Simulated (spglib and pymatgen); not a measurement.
Space group P6₃ (No. 173); a = b = 9.849 Å, c = 5.704 Å, α = β = 90.00°, γ = 120.00°

```
atom  site  symmetry       x       y       z
----  ----  --------  ------  ------  ------
Ho      6c         1  0.3573  0.2270  0.2424
Si      2b       3..  0.3333  0.6667  0.3311
Cu      2a       3..  0.0000  0.0000  0.1923
S       6c         1  0.1055  0.5825  0.4817
S       6c         1  0.0964  0.2592  0.2115
S       2b       3..  0.6667  0.3333  0.4604
```

Q: State what symmetry allows for the dielectric, piezoelectric and elastic tensors.

A: Point group: 6
Centre of inversion: no
Chiral (Sohncke) group: yes
Spontaneous polarisation: allowed, components z
Dielectric tensor: 2 independent; non-zero ε11, ε22, ε33
Piezoelectric tensor: 4 independent; non-zero d14, d15, d24, d25, d31, d32, d33
Elastic tensor: 5 independent; non-zero C11, C12, C13, C22, C23, C33, C44, C55, C66

(Cartesian frame: a along x, b in the xy plane; Voigt indices.)

Structure: Materials Project mp-17486, relaxed with DFT. (spglib and pymatgen; tolerance 0.01 Å.)
